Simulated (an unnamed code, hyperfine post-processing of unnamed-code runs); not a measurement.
# From spin density to shift: 7Li in Li2Mn5P4O16

A spin-polarised calculation (DFT, PBEsol+U, plane-wave PAW, default files (PAW set soft_2), collinear spin, scalar-relativistic; the unnamed code) with all Mn moments parallel (S = 2.5 each) puts a spin density ρ↑ − ρ↓ of 0.002292 e/Å³, counted along the moments, at one Li nucleus (5 Mn through links of 81° (1), 96 to 104° (3), 107° (1) and 116° (1)). Take g = 2, spin-only moments and Θ = 0 K (a pure Curie law); γ/2π of 7Li is 16.5483 MHz/T.

**Task.** Find the contact field, the hyperfine constant and the contact shift at 298 K and 250 K, supposing that the crystal is a paramagnet with these local moments at both.

1. A spin density ρ_s carries a moment density μB ρ_s, and the contact field is B_c = (2μ₀/3) μB ρ_s. For 1 e/Å³ that is 7.769 T, so B_c = 0.01781 T.

2. With H = A S·I summed over the ions, A = γB_c/(2πS) = 16.5483 × 0.01781 / 2.5 = 0.118 MHz.

3. In a field B0 the paramagnet reaches only a fraction of saturation, M/M_sat = g μB (S + 1) B0 / [3 k_B (T − Θ)]. At 298 K this is 5.2595e-03 per tesla, or 1.24 % at 2.35 T.

4. The shift is that fraction of B_c over B0, so B0 drops out: δ = 0.01781 × 5.2595e-03 × 10⁶ = 94 ppm at 298 K.

5. At 250 K it scales by (298 − Θ)/(250 − Θ) = 1.192, to 112 ppm.

6. The sign says that the spin at the nucleus is parallel to the Mn moments, as where half-filled orbitals delocalise onto the site. Over this level and the 2 others of the session's ladder with the same moment and an open gap (any hybrids aside), the field runs from 0.0160 to 0.0178 T. Spin flips in this cell gave a rough Θ of -106 K, not relied on, which would scale the first shift by 0.74. Orbital and pseudocontact parts are not included.

Measured cost of this study's runs, whether or not they are used above (unnamed code, Li2Mn5P4O16, 27 atoms, k-mesh 4×3×3, cutoff 420 eV), all on 4 threads of Arm Neoverse V2, shared host:

| run | level | runs | wall time |
| --- | --- | --- | --- |
| relaxation of atoms and fields at the nuclei | PBEsol+U, spin-polarised | 1 | 9 min |
| SCF and fields at the nuclei | PBEsol+U, spin-polarised | 5 | 49 to 84 s each |
| SCF and fields at the nuclei | LDA+U, spin-polarised | 1 | 51 s |

[Hosts, paths, dates, database ids (printed as entryN), source tags and the programs' standing remarks are cut or masked in the printed files.]
